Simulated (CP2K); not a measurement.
Band structure of La2O3 (P1, 5 atoms in the cell).

```
La2O3
1.0
    6.37027     0.00000     0.00000
   -3.18513     5.51682     0.00000
    0.00000     0.00000     3.28989
La O
2 3
Cartesian
  0.01696   3.69717   1.66215
  3.18507   1.79519   1.64504
  1.58876   2.73050   0.00163
  3.21534   0.02459  -0.01883
 -1.63586   2.78618  -0.00011
```

Computed with CP2K with PBEsol, GPW, DZVP-MOLOPT-SR-GTH basis, GTH-PBE potentials (GTH_POTENTIALS).

Settings: CUTOFF = 500 Ry; REL_CUTOFF = 50 Ry; SMEAR/METHOD = FERMI_DIRAC; ELECTRONIC_TEMPERATURE = 580.23 K; KPOINTS/SCHEME = MONKHORST-PACK 4 4 6; GAMMA_CENTERED = T; XC_FUNCTIONAL = PBE:PBESOL; La/BASIS_SET = DZVP-MOLOPT-SR-GTH-q11; La/POTENTIAL = GTH-PBE-q11; O/BASIS_SET = DZVP-MOLOPT-SR-GTH-q6; O/POTENTIAL = GTH-PBE-q6; METHOD = GPW; EPS_DEFAULT = 1e-10; EXTRAPOLATION = USE_GUESS.

The starting cell comes from a database of computed structures (which also holds hypothetical and non-ambient phases and stackings), without a prior relaxation at this level. Its atoms were displaced at random from the sites of space group no. 150. Values carry the incompleteness of an atom-centred basis. The potentials were made for another functional than the one used.

Question: Predict the gap along the standard path and the places of the band edges.

Answer: The gap along the path is 1.42 eV, from A to Γ; the smallest direct gap on it is 1.79 eV.

Levels in eV from the top of the valence band on the SCF mesh, bands 17 to 21:
| point | 17 | 18 | 19 | 20 | 21 |
|---|---|---|---|---|---|
| Γ | -0.95 | -0.83 | -0.52 | -0.37 | 1.42 |
| M | -1.35 | -1.13 | -1.03 | -0.86 | 2.54 |
| K | -1.30 | -1.14 | -1.08 | -0.88 | 3.07 |
| A | -1.05 | -0.97 | -0.12 | 0.00 | 4.50 |
| L | -1.58 | -1.03 | -0.62 | -0.54 | 4.45 |
| H | -1.64 | -1.57 | -0.62 | -0.48 | 4.63 |

Higher empty bands are left out: an atom-centred basis made for the valence describes them poorly.
